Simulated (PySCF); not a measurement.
Gas-phase reaction: C2H4 + C4H2 → 6 CH

Energies from PySCF, thermal terms from the rigid-rotor harmonic-oscillator model, ideal gas at 1 bar. The comparison is the NASA 1993 polynomial table, which mixes measured and estimated data. After a fit of one offset per element over all species, the range-separated, M06-2X, PBE0/def2-QZVP and CCSD(T)/def2-TZVPP enthalpies, where run, lie to one side of the table for C4H2 (+23 kJ/mol): a fault of the table's entry, another state or a shared error of the levels is possible; this was not checked at source. † marks an energy on the PBE0/def2-TZVP geometry and frequencies; other levels use their own. Open shells (unrestricted): CH (multiplicity 2, electronic degeneracy 4); the rest are closed-shell singlets. Spin-orbit splitting is ignored; it lowers the true energy and changes the entropy of CH. The harmonic model lacks anharmonicity and excited electronic states, which grow with temperature; levels with a mode under 35 cm⁻¹ are left out. The table's entry may be an old estimate for C4H2, CH (not checked at source). Warning, spin contamination: CH (BLYP/def2-TZVP†, M06-2X/def2-TZVP†, PBE/def2-SVP, PBE/def2-TZVP†, PBE0/def2-SVP†).

ΔH° and ΔS° at 298 K: table 3082 kJ, 629 J/K; BLYP/def2-TZVP† 3032 kJ, 632 J/K; M06-2X/def2-TZVP† 3086 kJ, 632 J/K; PBE/def2-SVP 3267 kJ, 632 J/K; PBE/def2-TZVP† 3206 kJ, 632 J/K; PBE0/def2-SVP† 3169 kJ, 632 J/K.

Q: With the heat capacities included, give log10 K at 800, 1400, 1600, 2000, 2500 K for each.

A: 
| T (K) | table | BLYP/def2-TZVP† | M06-2X/def2-TZVP† | PBE/def2-SVP | PBE/def2-TZVP† | PBE0/def2-SVP† |
|---|---|---|---|---|---|---|
| 800 | -167.7 | -164.3 | -167.8 | -179.7 | -175.6 | -173.2 |
| 1400 | -81.3 | -79.2 | -81.2 | -88.1 | -85.7 | -84.3 |
| 1600 | -66.9 | -65.1 | -66.8 | -72.9 | -70.7 | -69.5 |
| 2000 | -46.8 | -45.3 | -46.7 | -51.6 | -49.9 | -48.9 |
| 2500 | -30.8 | -29.6 | -30.7 | -34.7 | -33.2 | -32.5 |
Ten kJ in ΔG° is worth 0.65 decades in K at 800 K and 0.21 at 2500 K. Holding ΔH° and ΔS° at their 298 K values would give -31.5 (table), -30.3 (BLYP/def2-TZVP†), -31.5 (M06-2X/def2-TZVP†) at 2500 K.
